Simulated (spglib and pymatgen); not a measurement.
**K2Te2O5: a form to analyse**

K2Te2O5: monoclinic, a = 7.7304 Å, b = 15.2205 Å, c = 5.4709 Å, α = 90.00°, β = 94.07°, γ = 90.00°.

Q: Compute d for (1 -1 2) and (0 3 -1) and their interplanar angle.

A: d(1 -1 2) = 2.483 Å, d(0 3 -1) = 3.716 Å, angle between normals 139.0°; both lie in the zone [-5 1 3].

Q: Give the spacings of the planes (213) and (3 1 -1) and the angle between them.

A: d(213) = 1.593 Å, d(3 1 -1) = 2.363 Å, angle between normals 86.5°; both lie in the zone [-4 11 -1].

Q: Compute d for (3 1 -2) and (301) and their interplanar angle.

A: d(3 1 -2) = 1.925 Å, d(301) = 2.264 Å, angle between normals 69.8°; both lie in the zone [1 -9 -3].

The structure is the DFT-relaxed one (GGA, GGA+U or r2SCAN) of Materials Project entry mp-29129. Analysis: spglib and pymatgen, 0.01 Å.
